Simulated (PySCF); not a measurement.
Level of theory: TPSSh-D3(BJ)/def2-TZVP // TPSS-D3(BJ)/def2-SVP (PySCF 2.14.0). Isolated molecules, 0 K electronic values unless said otherwise. One relaxed conformer stands for a flexible species; it need not be the lowest. 

Reference species: [Cd(N(CH3)2)(Br)] (neutral, multiplicity 1).

| Quantity | Result |
|---|---|
| LUMO | -1.89 eV |
| charge on the central atom (Mulliken) | 0.66 e |

Changed species: [Cd(N(CH3)2)2] (0 of 2 N(CH3)2 replaced by Br; the reference has 1 of 2 N(CH3)2 replaced by Br).

Problem. Give the shifts of the LUMO and charge on the central atom (Mulliken).

Solution. the LUMO increases by 0.88 eV, to -1.01 eV; the charge on the central atom (Mulliken) falls by 0.07 e, to 0.59 e.
